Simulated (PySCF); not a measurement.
B(H)(Br)(Et) (C₂H₆BBr), SMILES CCBBr. Atoms are numbered in the order given.

```xyz
10

B     -0.4315    -0.6158    -0.2060
H     -1.0121    -1.5905     0.2065
Br     0.2591     0.5560     1.1383
C     -0.2981    -0.2690    -1.7173
C     -0.3867    -1.4457    -2.6847
H      0.5894     0.3573    -1.9068
H     -1.1557     0.4196    -1.8844
H     -1.2979    -2.0396    -2.5144
H      0.4708    -2.1260    -2.5662
H     -0.3974    -1.1128    -3.7336
```

Geometry: PBE0-D3(BJ)/def2-SVP. One conformer was computed; it need not be the lowest.

Computed with PySCF with TDA-B3LYP/def2-SVPD.

Vertical excitations. Gas-phase values at a fixed geometry.

Computed excitation energies, oscillator strengths and character:
| state | energy (eV) | λ (nm) | f | main pairs |
|---|---|---|---|---|
| S1 | 4.77 | 260 | 0.000 | HOMO→LUMO 99 % |
| S2 | 6.37 | 195 | 0.140 | HOMO−1→LUMO 87 % |
| S3 | 6.46 | 192 | 0.010 | HOMO−2→LUMO 91 % |
| S4 | 6.59 | 188 | 0.014 | HOMO−3→LUMO 90 % |
| S5 | 7.14 | 174 | 0.047 | HOMO→LUMO+1 89 % |
| S6 | 7.38 | 168 | 0.010 | HOMO→LUMO+2 87 % |
| S7 | 7.41 | 167 | 0.021 | HOMO−4→LUMO 91 % |
| S8 | 7.94 | 156 | 0.040 | HOMO→LUMO+3 94 % |
| S9 | 8.02 | 155 | 0.070 | HOMO−1→LUMO+1 81 % |
| S10 | 8.07 | 154 | 0.009 | HOMO−5→LUMO 90 % |
| T1 | 4.50 | 275 | 0 | HOMO→LUMO 97 % |
| T2 | 5.28 | 235 | 0 | HOMO−1→LUMO 98 % |
| T3 | 5.96 | 208 | 0 | HOMO−2→LUMO 89 % |
| T4 | 6.16 | 201 | 0 | HOMO−3→LUMO 80 % |
Triplets are in the Tamm–Dancoff approximation.
